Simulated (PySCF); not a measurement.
C3H12BN, triplet, at the geometry of the source list (a higher spin typed on purpose: for a closed-shell molecule this is an excited state) (in this run its highest filled SCF level lies above zero, so its values depend strongly on the basis, on diffuse functions most of all); PySCF with DF-M06L/def2-SV(P).

PySCF was given this input:
```python
from pyscf import gto, scf, dft

mol = gto.M(
    atom='''
B     0.737500    1.035200    0.984700
H     1.904500    0.924000    0.772200
H     0.323900    2.116300    0.702500
H     0.442900    0.709500    2.092200
C     0.283700    0.317000   -1.410400
N    -0.020000   -0.028100   -0.026800
C    -1.460800    0.040800    0.186400
C     0.448400   -1.380700    0.251000
H    -0.197100   -0.379600   -2.106700
H     1.360900    0.291300   -1.561500
H    -0.063100    1.327600   -1.615500
H    -1.685900   -0.213500    1.220000
H    -1.992900   -0.647400   -0.480300
H    -1.805100    1.056800    0.004800
H    -0.046100   -2.111900   -0.398600
H     1.523900   -1.430000    0.094900
H     0.245300   -1.627300    1.291100
''',
    basis='def2-sv(p)',
    charge=0,
    spin=2,
    verbose=4,
)

mf = dft.UKS(mol)
mf.xc = 'm06l'
mf = mf.density_fit(auxbasis='def2-universal-jkfit')
mf.kernel()
mf.analyze()
```

What the program printed (banner, timings and long lists left out):

```
PySCF version 2.14.0

[INPUT] verbose = 4
[INPUT] num. atoms = 17
[INPUT] num. electrons = 42
[INPUT] charge = 0
[INPUT] spin (= nelec alpha-beta = 2S) = 2
[INPUT] symmetry False subgroup None
[INPUT] Mole.unit = angstrom
[INPUT] Symbol           X                Y                Z      unit          X                Y                Z       unit  Magmom
[...]
nuclear repulsion = 203.414053024147
number of shells = 54
number of NR pGTOs = 168
number of NR cGTOs = 94
basis = def2-sv(p)
ecp = {}

******** <class 'pyscf.df.df_jk.DFUKS'> ********
method = DFUKS
initial guess = minao
damping factor = 0
level_shift factor = 0
DIIS = <class 'pyscf.scf.diis.CDIIS'>
diis_start_cycle = 1
diis_space = 8
diis_damp = 0
SCF conv_tol = 1e-09
SCF conv_tol_grad = None
SCF max_cycles = 50
direct_scf = False
number electrons alpha = 22  beta = 20
XC library pyscf.dft.libxc version 7.1.2
    S. Lehtola, C. Steigemann, M. J. T. Oliveira, and M. A. L. Marques,  SoftwareX 7, 1–5 (2018)
XC functionals = m06l
    Y. Zhao and D. G. Truhlar,  J. Chem. Phys. 125, 194101 (2006)
    Y. Zhao and D. G. Truhlar,  J. Chem. Phys. 125, 194101 (2006)
    Y. Zhao and D. G. Truhlar,  Theor. Chem. Acc. 120, 215 (2008)
radial grids:
    Treutler-Ahlrichs [JCP 102, 346 (1995); DOI:10.1063/1.469408] (M4) radial grids

becke partition: Becke, JCP 88, 2547 (1988); DOI:10.1063/1.454033
pruning grids: <function nwchem_prune>
grids dens level: 3
symmetrized grids: False
atomic radii adjust function: <function treutler_atomic_radii_adjust>
small_rho_cutoff = 0
Set gradient conv threshold to 3.16228e-05
tot grids = 188000
init E= -200.947771406005

cycle= 1 E= -200.486476672462  delta_E= 0.461  |g|= 0.395  |ddm|=  5.1

cycle= 2 E= -200.26417941978  delta_E= 0.222  |g|= 0.767  |ddm|= 4.18

cycle= 3 E= -200.575021654588  delta_E= -0.311  |g|= 0.213  |ddm|= 2.98

cycle= 4 E= -200.5780208924  delta_E= -0.003  |g|= 0.202  |ddm|= 1.69

cycle= 5 E= -200.60690381202  delta_E= -0.0289  |g|= 0.109  |ddm|= 0.886

cycle= 6 E= -200.603480270411  delta_E= 0.00342  |g|= 0.114  |ddm|= 0.791

cycle= 7 E= -200.607983488005  delta_E= -0.0045  |g|= 0.096  |ddm|= 0.696

cycle= 8 E= -200.61050783096  delta_E= -0.00252  |g|= 0.0804  |ddm|= 0.68

cycle= 9 E= -200.612398791524  delta_E= -0.00189  |g|= 0.0696  |ddm|= 0.0943

cycle= 10 E= -200.61320512494  delta_E= -0.000806  |g|= 0.0695  |ddm|= 0.322

cycle= 11 E= -200.614752350509  delta_E= -0.00155  |g|= 0.06  |ddm|= 0.171

cycle= 12 E= -200.617095127483  delta_E= -0.00234  |g|= 0.0439  |ddm|= 0.275

cycle= 13 E= -200.61762978999  delta_E= -0.000535  |g|= 0.0375  |ddm|= 0.236

cycle= 14 E= -200.618721196093  delta_E= -0.00109  |g|= 0.0238  |ddm|= 0.0942

cycle= 15 E= -200.619281871175  delta_E= -0.000561  |g|= 0.00762  |ddm|= 0.162

cycle= 16 E= -200.61931640822  delta_E= -3.45e-05  |g|= 0.00429  |ddm|= 0.0257

cycle= 17 E= -200.619320553005  delta_E= -4.14e-06  |g|= 0.0037  |ddm|= 0.0162

cycle= 18 E= -200.619328336197  delta_E= -7.78e-06  |g|= 0.00289  |ddm|= 0.0237

cycle= 19 E= -200.619334134829  delta_E= -5.8e-06  |g|= 0.00181  |ddm|= 0.0208

cycle= 20 E= -200.619336417869  delta_E= -2.28e-06  |g|= 0.00112  |ddm|= 0.0143

cycle= 21 E= -200.61933673192  delta_E= -3.14e-07  |g|= 0.000706  |ddm|= 0.00673

cycle= 22 E= -200.61933642834  delta_E= 3.04e-07  |g|= 0.000927  |ddm|= 0.0132

cycle= 23 E= -200.619337143193  delta_E= -7.15e-07  |g|= 0.000231  |ddm|= 0.00525

cycle= 24 E= -200.619337175346  delta_E= -3.22e-08  |g|= 0.00015  |ddm|= 0.00118

cycle= 25 E= -200.619337194724  delta_E= -1.94e-08  |g|= 5.7e-05  |ddm|= 0.00117

cycle= 26 E= -200.619337197448  delta_E= -2.72e-09  |g|= 2.86e-05  |ddm|= 0.000692

cycle= 27 E= -200.619337197911  delta_E= -4.63e-10  |g|= 2.1e-05  |ddm|= 0.000338

Extra cycle  E= -200.61933719511  delta_E= 2.8e-09  |g|= 5.55e-05  |ddm|= 0.000436
converged SCF energy = -200.61933719511  <S^2> = 2.0046867  2S+1 = 3.0031228
**** SCF Summaries ****
Total Energy =                        -200.619337195109836
[...]
spin_pop of  5 N 3s        0.01059
spin_pop of  5 N 2px       0.01493
spin_pop of  5 N 2py       0.00526
spin_pop of  5 N 2pz       0.01923
spin_pop of  5 N 3px       0.00025
spin_pop of  5 N 3py       0.00035
spin_pop of  5 N 3pz       0.00036
spin_pop of  5 N 3dxy     -0.00002
spin_pop of  5 N 3dyz     -0.00000
spin_pop of  5 N 3dz^2    -0.00002
spin_pop of  5 N 3dxz     -0.00002
spin_pop of  5 N 3dx2-y2    0.00002
spin_pop of  6 C 1s        0.00000
spin_pop of  6 C 2s        0.03019
spin_pop of  6 C 3s        0.00149
spin_pop of  6 C 2px       0.05332
spin_pop of  6 C 2py       0.01256
spin_pop of  6 C 2pz       0.00391
spin_pop of  6 C 3px       0.00887
spin_pop of  6 C 3py       0.00014
spin_pop of  6 C 3pz       0.00040
spin_pop of  6 C 3dxy      0.00006
spin_pop of  6 C 3dyz      0.00007
spin_pop of  6 C 3dz^2     0.00012
spin_pop of  6 C 3dxz      0.00005
spin_pop of  6 C 3dx2-y2    0.00009
spin_pop of  7 C 1s        0.00000
spin_pop of  7 C 2s        0.03029
spin_pop of  7 C 3s        0.00117
spin_pop of  7 C 2px       0.00934
spin_pop of  7 C 2py       0.03714
spin_pop of  7 C 2pz       0.00668
spin_pop of  7 C 3px       0.00120
spin_pop of  7 C 3py       0.00701
spin_pop of  7 C 3pz       0.00047
spin_pop of  7 C 3dxy      0.00003
spin_pop of  7 C 3dyz      0.00004
spin_pop of  7 C 3dz^2     0.00010
spin_pop of  7 C 3dxz      0.00003
spin_pop of  7 C 3dx2-y2    0.00011
spin_pop of  8 H 1s        0.02043
spin_pop of  8 H 2s        0.00882
spin_pop of  9 H 1s        0.02182
spin_pop of  9 H 2s        0.01351
spin_pop of  10 H 1s        0.03004
spin_pop of  10 H 2s        0.02157
spin_pop of  11 H 1s        0.02160
spin_pop of  11 H 2s        0.01343
spin_pop of  12 H 1s        0.02000
spin_pop of  12 H 2s        0.00879
spin_pop of  13 H 1s        0.03014
spin_pop of  13 H 2s        0.02153
spin_pop of  14 H 1s        0.00817
spin_pop of  14 H 2s        0.00898
spin_pop of  15 H 1s        0.02150
spin_pop of  15 H 2s        0.01513
spin_pop of  16 H 1s        0.02153
spin_pop of  16 H 2s        0.01509
 ** Mulliken Spin Density (per atom)  **
spin density of  0 B =      0.70767
spin density of  1 H =      0.12521
spin density of  2 H =      0.28138
spin density of  3 H =      0.12248
spin density of  4 C =      0.11136
spin density of  5 N =      0.12490
spin density of  6 C =      0.11126
spin density of  7 C =      0.09362
spin density of  8 H =      0.02925
spin density of  9 H =      0.03533
spin density of  10 H =      0.05161
spin density of  11 H =      0.03504
spin density of  12 H =      0.02879
spin density of  13 H =      0.05167
spin density of  14 H =      0.01716
spin density of  15 H =      0.03663
spin density of  16 H =      0.03662
 ** Mulliken pop alpha/beta on meta-lowdin orthogonal AOs **
 ** Mulliken pop       alpha | beta **
In total            22.00000 | 20.00000
 ** Mulliken atomic charges   ( Nelec_alpha | Nelec_beta ) **
charge of  0B =     -0.26984  (     2.98875      2.28108 )
charge of  1H =      0.06075  (     0.53223      0.40702 )
charge of  2H =      0.14188  (     0.56975      0.28837 )
charge of  3H =      0.05932  (     0.53158      0.40910 )
charge of  4C =     -0.21068  (     3.16102      3.04966 )
charge of  5N =     -0.01806  (     3.57148      3.44658 )
charge of  6C =     -0.21037  (     3.16082      3.04956 )
charge of  7C =     -0.20868  (     3.15115      3.05753 )
charge of  8H =      0.08864  (     0.47031      0.44106 )
charge of  9H =      0.07461  (     0.48036      0.44503 )
charge of  10H =      0.05625  (     0.49768      0.44607 )
charge of  11H =      0.07472  (     0.48016      0.44512 )
charge of  12H =      0.08837  (     0.47021      0.44142 )
charge of  13H =      0.05635  (     0.49766      0.44599 )
charge of  14H =      0.07896  (     0.46910      0.45194 )
charge of  15H =      0.06893  (     0.48385      0.44722 )
charge of  16H =      0.06884  (     0.48389      0.44727 )
Dipole moment(X, Y, Z, Debye): -0.61516, -0.77221, -0.82061
```
